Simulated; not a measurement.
Related cells compared by their band gap.

Cell A: Lu3Al5O12 (Ia-3d), 80 atoms in the cell; this is a structure built by hand that this text hasn't matched to a measured one, k-point mesh 4×4×4 on the run's own vectors.
```yaml
crystal:
  lattice:
    - [10.40171, 0.00000, 0.00000]
    - [-3.46724, 9.80682, 0.00000]
    - [-3.46724, -4.90341, 8.49296]
  atoms:
    - { symbol: Lu, position: [0.25000, 0.37500, 0.12500] }
    - { symbol: Lu, position: [0.37500, 0.75000, 0.12500] }
    - { symbol: Lu, position: [0.75000, 0.12500, 0.37500] }
    - { symbol: Lu, position: [0.12500, 0.25000, 0.37500] }
    - { symbol: Lu, position: [0.12500, 0.37500, 0.75000] }
    - { symbol: Lu, position: [0.37500, 0.12500, 0.25000] }
    - { symbol: Lu, position: [0.75000, 0.62500, 0.87500] }
    - { symbol: Lu, position: [0.62500, 0.25000, 0.87500] }
    - { symbol: Lu, position: [0.25000, 0.87500, 0.62500] }
    - { symbol: Lu, position: [0.87500, 0.75000, 0.62500] }
    - { symbol: Lu, position: [0.87500, 0.62500, 0.25000] }
    - { symbol: Lu, position: [0.62500, 0.87500, 0.75000] }
    - { symbol: Al, position: [0.00000, 0.00000, 0.00000] }
    - { symbol: Al, position: [0.00000, 0.50000, 0.00000] }
    - { symbol: Al, position: [0.50000, 0.00000, 0.50000] }
    - { symbol: Al, position: [0.00000, 0.00000, 0.50000] }
    - { symbol: Al, position: [0.50000, 0.50000, 0.00000] }
    - { symbol: Al, position: [0.50000, 0.50000, 0.50000] }
    - { symbol: Al, position: [0.00000, 0.50000, 0.50000] }
    - { symbol: Al, position: [0.50000, 0.00000, 0.00000] }
    - { symbol: Al, position: [0.25000, 0.62500, 0.37500] }
    - { symbol: Al, position: [0.62500, 0.75000, 0.37500] }
    - { symbol: Al, position: [0.75000, 0.87500, 0.12500] }
    - { symbol: Al, position: [0.87500, 0.25000, 0.12500] }
    - { symbol: Al, position: [0.37500, 0.25000, 0.62500] }
    - { symbol: Al, position: [0.37500, 0.62500, 0.75000] }
    - { symbol: Al, position: [0.12500, 0.75000, 0.87500] }
    - { symbol: Al, position: [0.12500, 0.87500, 0.25000] }
    - { symbol: Al, position: [0.25000, 0.12500, 0.87500] }
    - { symbol: Al, position: [0.62500, 0.37500, 0.25000] }
    - { symbol: Al, position: [0.75000, 0.37500, 0.62500] }
    - { symbol: Al, position: [0.87500, 0.12500, 0.75000] }
    - { symbol: O, position: [0.29846, 0.47750, 0.37993] }
    - { symbol: O, position: [0.47750, 0.59756, 0.17904] }
    - { symbol: O, position: [0.59756, 0.91852, 0.12007] }
    - { symbol: O, position: [0.91852, 0.29846, 0.32096] }
    - { symbol: O, position: [0.20154, 0.58148, 0.17904] }
    - { symbol: O, position: [0.02250, 0.20154, 0.12007] }
    - { symbol: O, position: [0.90244, 0.02250, 0.32096] }
    - { symbol: O, position: [0.58148, 0.90244, 0.37993] }
    - { symbol: O, position: [0.37993, 0.29846, 0.47750] }
    - { symbol: O, position: [0.17904, 0.47750, 0.59756] }
    - { symbol: O, position: [0.12007, 0.59756, 0.91852] }
    - { symbol: O, position: [0.32096, 0.91852, 0.29846] }
    - { symbol: O, position: [0.17904, 0.20154, 0.58148] }
    - { symbol: O, position: [0.12007, 0.02250, 0.20154] }
    - { symbol: O, position: [0.32096, 0.90244, 0.02250] }
    - { symbol: O, position: [0.37993, 0.58148, 0.90244] }
    - { symbol: O, position: [0.29846, 0.32096, 0.91852] }
    - { symbol: O, position: [0.47750, 0.37993, 0.29846] }
    - { symbol: O, position: [0.59756, 0.17904, 0.47750] }
    - { symbol: O, position: [0.91852, 0.12007, 0.59756] }
    - { symbol: O, position: [0.20154, 0.12007, 0.02250] }
    - { symbol: O, position: [0.02250, 0.32096, 0.90244] }
    - { symbol: O, position: [0.90244, 0.37993, 0.58148] }
    - { symbol: O, position: [0.58148, 0.17904, 0.20154] }
    - { symbol: O, position: [0.70154, 0.52250, 0.62007] }
    - { symbol: O, position: [0.52250, 0.40244, 0.82096] }
    - { symbol: O, position: [0.40244, 0.08148, 0.87993] }
    - { symbol: O, position: [0.08148, 0.70154, 0.67904] }
    - { symbol: O, position: [0.79846, 0.41852, 0.82096] }
    - { symbol: O, position: [0.97750, 0.79846, 0.87993] }
    - { symbol: O, position: [0.09756, 0.97750, 0.67904] }
    - { symbol: O, position: [0.41852, 0.09756, 0.62007] }
    - { symbol: O, position: [0.62007, 0.70154, 0.52250] }
    - { symbol: O, position: [0.82096, 0.52250, 0.40244] }
    - { symbol: O, position: [0.87993, 0.40244, 0.08148] }
    - { symbol: O, position: [0.67904, 0.08148, 0.70154] }
    - { symbol: O, position: [0.82096, 0.79846, 0.41852] }
    - { symbol: O, position: [0.87993, 0.97750, 0.79846] }
    - { symbol: O, position: [0.67904, 0.09756, 0.97750] }
    - { symbol: O, position: [0.62007, 0.41852, 0.09756] }
    - { symbol: O, position: [0.70154, 0.67904, 0.08148] }
    - { symbol: O, position: [0.52250, 0.62007, 0.70154] }
    - { symbol: O, position: [0.40244, 0.82096, 0.52250] }
    - { symbol: O, position: [0.08148, 0.87993, 0.40244] }
    - { symbol: O, position: [0.79846, 0.87993, 0.97750] }
    - { symbol: O, position: [0.97750, 0.67904, 0.09756] }
    - { symbol: O, position: [0.09756, 0.62007, 0.41852] }
    - { symbol: O, position: [0.41852, 0.82096, 0.79846] }
```

Cell B: Y3Al5O12 (Ia-3d), 80 atoms in the cell, k-point mesh 4×4×4 on the run's own vectors.
```
CELL_PARAMETERS angstrom
     10.48589     0.00000     0.00000
     -3.49530     9.88620     0.00000
     -3.49530    -4.94310     8.56170
ATOMIC_POSITIONS crystal
  Y  0.25000 0.37500 0.12500
  Y  0.37500 0.75000 0.12500
  Y  0.75000 0.12500 0.37500
  Y  0.12500 0.25000 0.37500
  Y  0.12500 0.37500 0.75000
  Y  0.37500 0.12500 0.25000
  Y  0.75000 0.62500 0.87500
  Y  0.62500 0.25000 0.87500
  Y  0.25000 0.87500 0.62500
  Y  0.87500 0.75000 0.62500
  Y  0.87500 0.62500 0.25000
  Y  0.62500 0.87500 0.75000
  Al 0.00000 0.00000 0.00000
  Al 0.00000 0.50000 0.00000
  Al 0.50000 0.00000 0.50000
  Al 0.00000 0.00000 0.50000
  Al 0.50000 0.50000 0.00000
  Al 0.50000 0.50000 0.50000
  Al 0.00000 0.50000 0.50000
  Al 0.50000 0.00000 0.00000
  Al 0.25000 0.62500 0.37500
  Al 0.62500 0.75000 0.37500
  Al 0.75000 0.87500 0.12500
  Al 0.87500 0.25000 0.12500
  Al 0.37500 0.25000 0.62500
  Al 0.37500 0.62500 0.75000
  Al 0.12500 0.75000 0.87500
  Al 0.12500 0.87500 0.25000
  Al 0.25000 0.12500 0.87500
  Al 0.62500 0.37500 0.25000
  Al 0.75000 0.37500 0.62500
  Al 0.87500 0.12500 0.75000
  O  0.30025 0.47970 0.38101
  O  0.47970 0.59869 0.17945
  O  0.59869 0.91924 0.11899
  O  0.91924 0.30025 0.32055
  O  0.19975 0.58076 0.17945
  O  0.02030 0.19975 0.11899
  O  0.90131 0.02030 0.32055
  O  0.58076 0.90131 0.38101
  O  0.38101 0.30025 0.47970
  O  0.17945 0.47970 0.59869
  O  0.11899 0.59869 0.91924
  O  0.32055 0.91924 0.30025
  O  0.17945 0.19975 0.58076
  O  0.11899 0.02030 0.19975
  O  0.32055 0.90131 0.02030
  O  0.38101 0.58076 0.90131
  O  0.30025 0.32055 0.91924
  O  0.47970 0.38101 0.30025
  O  0.59869 0.17945 0.47970
  O  0.91924 0.11899 0.59869
  O  0.19975 0.11899 0.02030
  O  0.02030 0.32055 0.90131
  O  0.90131 0.38101 0.58076
  O  0.58076 0.17945 0.19975
  O  0.69975 0.52030 0.61899
  O  0.52030 0.40131 0.82055
  O  0.40131 0.08076 0.88101
  O  0.08076 0.69975 0.67945
  O  0.80025 0.41924 0.82055
  O  0.97970 0.80025 0.88101
  O  0.09869 0.97970 0.67945
  O  0.41924 0.09869 0.61899
  O  0.61899 0.69975 0.52030
  O  0.82055 0.52030 0.40131
  O  0.88101 0.40131 0.08076
  O  0.67945 0.08076 0.69975
  O  0.82055 0.80025 0.41924
  O  0.88101 0.97970 0.80025
  O  0.67945 0.09869 0.97970
  O  0.61899 0.41924 0.09869
  O  0.69975 0.67945 0.08076
  O  0.52030 0.61899 0.69975
  O  0.40131 0.82055 0.52030
  O  0.08076 0.88101 0.40131
  O  0.80025 0.88101 0.97970
  O  0.97970 0.67945 0.09869
  O  0.09869 0.61899 0.41924
  O  0.41924 0.82055 0.80025
```

Cell C: Gd3Al5O12 (Ia-3d), 80 atoms in the cell; this is a structure built by hand that this text hasn't matched to a measured one; spin state with PBE: moments up on 6 and down on 6 atoms, net moment 0.0 μB a cell, k-point mesh 4×4×4 on the run's own vectors.
```yaml
crystal:
  lattice:
    - [10.57186, -0.00010, 0.00000]
    - [-3.52405, 9.96721, 0.00000]
    - [-3.52390, -4.98355, 8.63195]
  atoms:
    - { symbol: Gd, position: [0.25001, 0.37501, 0.12504] }
    - { symbol: Gd, position: [0.37501, 0.74998, 0.12500] }
    - { symbol: Gd, position: [0.74998, 0.12497, 0.37496] }
    - { symbol: Gd, position: [0.12497, 0.25001, 0.37500] }
    - { symbol: Gd, position: [0.12502, 0.37502, 0.75000] }
    - { symbol: Gd, position: [0.37502, 0.12502, 0.25000] }
    - { symbol: Gd, position: [0.74999, 0.62499, 0.87496] }
    - { symbol: Gd, position: [0.62499, 0.25002, 0.87500] }
    - { symbol: Gd, position: [0.25002, 0.87503, 0.62504] }
    - { symbol: Gd, position: [0.87503, 0.74999, 0.62500] }
    - { symbol: Gd, position: [0.87498, 0.62498, 0.25000] }
    - { symbol: Gd, position: [0.62498, 0.87498, 0.75000] }
    - { symbol: Al, position: [0.00000, 0.00000, 0.00000] }
    - { symbol: Al, position: [0.00000, 0.50000, 0.00000] }
    - { symbol: Al, position: [0.50000, 0.00000, 0.50000] }
    - { symbol: Al, position: [0.00000, 0.00000, 0.50000] }
    - { symbol: Al, position: [0.50000, 0.50000, 0.00000] }
    - { symbol: Al, position: [0.50000, 0.50000, 0.50000] }
    - { symbol: Al, position: [0.00000, 0.50000, 0.50000] }
    - { symbol: Al, position: [0.50000, 0.00000, 0.00000] }
    - { symbol: Al, position: [0.25000, 0.62501, 0.37501] }
    - { symbol: Al, position: [0.62501, 0.75000, 0.37501] }
    - { symbol: Al, position: [0.75000, 0.87499, 0.12499] }
    - { symbol: Al, position: [0.87499, 0.25000, 0.12499] }
    - { symbol: Al, position: [0.37499, 0.25000, 0.62499] }
    - { symbol: Al, position: [0.37500, 0.62500, 0.75000] }
    - { symbol: Al, position: [0.12501, 0.75000, 0.87501] }
    - { symbol: Al, position: [0.12500, 0.87500, 0.25000] }
    - { symbol: Al, position: [0.25000, 0.12501, 0.87501] }
    - { symbol: Al, position: [0.62500, 0.37500, 0.25000] }
    - { symbol: Al, position: [0.75000, 0.37499, 0.62499] }
    - { symbol: Al, position: [0.87500, 0.12500, 0.75000] }
    - { symbol: O, position: [0.30245, 0.48228, 0.38264] }
    - { symbol: O, position: [0.48228, 0.59964, 0.17983] }
    - { symbol: O, position: [0.59964, 0.91981, 0.11736] }
    - { symbol: O, position: [0.91981, 0.30245, 0.32017] }
    - { symbol: O, position: [0.19755, 0.58018, 0.17983] }
    - { symbol: O, position: [0.01772, 0.19755, 0.11737] }
    - { symbol: O, position: [0.90035, 0.01772, 0.32017] }
    - { symbol: O, position: [0.58018, 0.90035, 0.38263] }
    - { symbol: O, position: [0.38262, 0.30245, 0.48227] }
    - { symbol: O, position: [0.17982, 0.48228, 0.59965] }
    - { symbol: O, position: [0.11738, 0.59964, 0.91983] }
    - { symbol: O, position: [0.32018, 0.91982, 0.30245] }
    - { symbol: O, position: [0.17982, 0.19755, 0.58017] }
    - { symbol: O, position: [0.11737, 0.01773, 0.19755] }
    - { symbol: O, position: [0.32018, 0.90034, 0.01773] }
    - { symbol: O, position: [0.38263, 0.58018, 0.90035] }
    - { symbol: O, position: [0.30245, 0.32018, 0.91984] }
    - { symbol: O, position: [0.48228, 0.38263, 0.30246] }
    - { symbol: O, position: [0.59964, 0.17982, 0.48226] }
    - { symbol: O, position: [0.91982, 0.11737, 0.59965] }
    - { symbol: O, position: [0.19755, 0.11738, 0.01774] }
    - { symbol: O, position: [0.01773, 0.32018, 0.90035] }
    - { symbol: O, position: [0.90034, 0.38262, 0.58016] }
    - { symbol: O, position: [0.58018, 0.17982, 0.19754] }
    - { symbol: O, position: [0.69755, 0.51772, 0.61736] }
    - { symbol: O, position: [0.51772, 0.40036, 0.82017] }
    - { symbol: O, position: [0.40036, 0.08019, 0.88264] }
    - { symbol: O, position: [0.08019, 0.69755, 0.67983] }
    - { symbol: O, position: [0.80245, 0.41982, 0.82017] }
    - { symbol: O, position: [0.98228, 0.80245, 0.88263] }
    - { symbol: O, position: [0.09965, 0.98228, 0.67983] }
    - { symbol: O, position: [0.41982, 0.09965, 0.61737] }
    - { symbol: O, position: [0.61738, 0.69755, 0.51773] }
    - { symbol: O, position: [0.82018, 0.51772, 0.40035] }
    - { symbol: O, position: [0.88262, 0.40036, 0.08017] }
    - { symbol: O, position: [0.67982, 0.08018, 0.69755] }
    - { symbol: O, position: [0.82018, 0.80245, 0.41983] }
    - { symbol: O, position: [0.88263, 0.98227, 0.80245] }
    - { symbol: O, position: [0.67982, 0.09966, 0.98227] }
    - { symbol: O, position: [0.61737, 0.41982, 0.09965] }
    - { symbol: O, position: [0.69755, 0.67982, 0.08016] }
    - { symbol: O, position: [0.51772, 0.61737, 0.69754] }
    - { symbol: O, position: [0.40036, 0.82018, 0.51774] }
    - { symbol: O, position: [0.08018, 0.88263, 0.40035] }
    - { symbol: O, position: [0.80245, 0.88262, 0.98226] }
    - { symbol: O, position: [0.98227, 0.67982, 0.09965] }
    - { symbol: O, position: [0.09966, 0.61738, 0.41984] }
    - { symbol: O, position: [0.41982, 0.82018, 0.80246] }
```

Plane-wave PAW calculations with the program, its default PAW set, cutoff 500 eV. The structures are at rest with PBE; other levels are single points on them. Neutral cells; Fermi-Dirac smearing of at most 0.05 eV in the solids, energies taken to zero width. The lattices are those relaxed with PBE, so at other levels the solids can be strained. Larger cells are relaxed from a start prepared with the learned potential CHGNet, on a coarser mesh till forces fall under 0.03 eV/Å, which some starts already meet. Cells are local rest points, mostly with their start's symmetry. Spin-orbit coupling is left out. Runs with 4f elements can settle in higher electronic states, so these values are less sure. Spin states are those reached from the starting moments, not proven ground states. A dispersion term ran beside these levels; it doesn't touch the electrons. Gaps are highest filled to lowest empty Kohn-Sham level on the run's k-point mesh, states of defects and surfaces included; edges off the mesh make the true gap smaller, and under 0.08 eV counts as none; a gap is called direct where the least direct separation is within 0.02 eV of it.

**Question.** What does r2SCAN give for the band gap of each cell (eV)?

**Answer.** 
```csv
cell,r2SCAN
A,5.31
B,5.11
C,4.78
```

With r2SCAN the value is lowest for C and highest for A.
